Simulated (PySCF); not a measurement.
Gas-phase reaction: H2SiO + 5 Si(OH)4 → 3 Si2O(OH)6 + 2 H2

Energies from PySCF, thermal terms from the rigid-rotor harmonic-oscillator model, ideal gas at 1 bar. † marks an energy on the PBE0/def2-TZVP geometry and frequencies; other levels use their own. MP2 freezes the core. 6-31G* has spherical d functions here. All species are closed-shell singlets. H2SiO, Si2O(OH)6: computed as isolated molecules; such fragments, hydroxides, amides, oligomers or adducts are transient or little studied in the gas. MP2 isn't extrapolated to the basis-set limit.

MP2/def2-SVP† gives ΔH°(298 K) = -591 kJ.

### Question
What do MP2/def2-TZVPP†, PBE/def2-SVP, HF/6-31G* give?

### Answer
MP2/def2-TZVPP†: -593 kJ; PBE/def2-SVP: -560 kJ; HF/6-31G*: -609 kJ. For scale, ΔH°(298 K) is -591 kJ at this level, -609 kJ at ωB97M-V/def2-TZVP†, and runs from -643 to -377 kJ over the 18 levels computed.
